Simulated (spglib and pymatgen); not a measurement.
# IrF$_{3}$: a form to analyse

This cell was written in a non-standard basis with a shifted origin.

```
CELL_PARAMETERS angstrom
      0.00000     2.86302    -4.57161
      2.47944    -1.43151     9.14323
      4.95889     0.00000     0.00000
ATOMIC_POSITIONS crystal
  F  0.58534 0.75697 0.82191
  F  0.24360 0.08610 0.16365
  F  0.74360 0.08610 0.99278
  F  0.42708 0.42784 0.32191
  F  0.08534 0.75697 0.66365
  F  0.92708 0.42784 0.49278
  Ir 0.33534 0.25697 0.74278
  Ir 0.83534 0.25697 0.24278
```

Question: Reduce this cell to its standard setting and name the space group.

Answer: Trigonal, point group -3m, Pearson symbol hR8; the primitive cell holds 8 atoms. Sites, in one of the equivalent choices of origin:

Space group R-3c, hexagonal axes (No. 167); a = b = 4.959 Å, c = 13.715 Å, α = β = 90.00°, γ = 120.00°

| atom | site | symmetry | x | y | z |
|---|---|---|---|---|---|
| Ir | 6b | -3. | 0.0000 | 0.0000 | 0.0000 |
| F | 18e | .2 | 0.3291 | 0.3291 | 0.2500 |

Structure: Materials Project mp-2437, relaxed with DFT. Worked out with spglib and pymatgen to 0.01 Å.
